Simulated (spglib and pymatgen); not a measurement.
Space group P-62c (No. 190); a = b = 7.145 Å, c = 6.909 Å, α = β = 90.00°, γ = 120.00°

| atom | site | symmetry | x | y | z |
|---|---|---|---|---|---|
| Hf | 6h | m.. | 0.4092 | 0.0217 | 0.2500 |
| Ga | 6g | .2. | 0.2691 | 0.2691 | 0.0000 |
| Pd | 4f | 3.. | 0.3333 | 0.6667 | 0.0322 |
| Pd | 2b | -6.. | 0.0000 | 0.0000 | 0.2500 |

**Question.** List all atoms of the conventional cell.

**Answer.** 18 atoms, in fractional coordinates:

| atom | x | y | z |
|---|---|---|---|
| Hf | 0.0217 | 0.4092 | 0.7500 |
| Hf | 0.3875 | 0.9783 | 0.7500 |
| Hf | 0.4092 | 0.0217 | 0.2500 |
| Hf | 0.5908 | 0.6125 | 0.7500 |
| Hf | 0.6125 | 0.5908 | 0.2500 |
| Hf | 0.9783 | 0.3875 | 0.2500 |
| Ga | 0.0000 | 0.7309 | 0.0000 |
| Ga | 0.0000 | 0.7309 | 0.5000 |
| Ga | 0.2691 | 0.2691 | 0.0000 |
| Ga | 0.2691 | 0.2691 | 0.5000 |
| Ga | 0.7309 | 0.0000 | 0.0000 |
| Ga | 0.7309 | 0.0000 | 0.5000 |
| Pd | 0.3333 | 0.6667 | 0.0322 |
| Pd | 0.3333 | 0.6667 | 0.4678 |
| Pd | 0.6667 | 0.3333 | 0.5322 |
| Pd | 0.6667 | 0.3333 | 0.9678 |
| Pd | 0.0000 | 0.0000 | 0.2500 |
| Pd | 0.0000 | 0.0000 | 0.7500 |

Coordinates from mp-20381 of the Materials Project (computed, not measured). Analysis: spglib and pymatgen, 0.01 Å.
